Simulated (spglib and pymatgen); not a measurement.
A powder of Sr₂Zr₇O₁₆ is trigonal.

Simulated powder pattern, Co Kα, λ = 1.79026 Å (kinematic, ideal powder, no thermal factors, no anomalous dispersion; the 18 strongest lines at most, above 1 %, up to 2θ = 90°):

```json
[
 {"2θ (°)": "11.48", "I/Imax (%)": "4.4"},
 {"2θ (°)": "24.13", "I/Imax (%)": "3.3"},
 {"2θ (°)": "26.80", "I/Imax (%)": "2.9"},
 {"2θ (°)": "34.47", "I/Imax (%)": "100"},
 {"2θ (°)": "34.91", "I/Imax (%)": "32"},
 {"2θ (°)": "40.15", "I/Imax (%)": "33"},
 {"2θ (°)": "50.60", "I/Imax (%)": "2.6"},
 {"2θ (°)": "51.10", "I/Imax (%)": "3.6"},
 {"2θ (°)": "57.78", "I/Imax (%)": "31"},
 {"2θ (°)": "58.13", "I/Imax (%)": "3.0"},
 {"2θ (°)": "58.37", "I/Imax (%)": "31"},
 {"2θ (°)": "69.05", "I/Imax (%)": "11"},
 {"2θ (°)": "69.32", "I/Imax (%)": "23"},
 {"2θ (°)": "69.85", "I/Imax (%)": "14"},
 {"2θ (°)": "71.53", "I/Imax (%)": "2.2"},
 {"2θ (°)": "72.69", "I/Imax (%)": "6.2"},
 {"2θ (°)": "73.73", "I/Imax (%)": "2.9"},
 {"2θ (°)": "86.69", "I/Imax (%)": "8.0"}
]
```

Q: What lattice and cell parameters give these lines?

A: Centring R, a = b = 6.418 Å, c = 26.858 Å, α = β = 90.00°, γ = 120.00°. Lines: 11.48° (0003), 24.13° (1 0 -1 4), 26.80° (0 1 -1 5), 34.47° (1 1 -2 3)+(2 -1 -1 3), 34.91° (0009), 40.15° (2 -1 -1 6)+(1 1 -2 6), 50.60° (2 1 -3 1)+(3 -1 -2 1), 51.10° (1 2 -3 2)+(3 -2 -1 2), 57.78° (3 0 -3 0), 58.13° (2 1 -3 7)+(3 -1 -2 7), 58.37° (1 1 -2 12)+(2 -1 -1 12), 69.05° (4 -2 -2 3)+(2 2 -4 3), 69.32° (0 3 -3 9)+(3 0 -3 9), 69.85° (2 -1 -1 15)+(1 1 -2 15), 71.53° (4 -1 -3 2)+(3 1 -4 2), 72.69° (2 2 -4 6)+(4 -2 -2 6), 73.73° (0 0 0 18), 86.69° (4 -2 -2 12)+(2 2 -4 12). The structure behind the pattern has space group R-3, hexagonal axes (No. 148); the lines alone need not fix it.

Structure: Materials Project mp-770419, relaxed with DFT. Worked out with spglib and pymatgen to 0.01 Å.
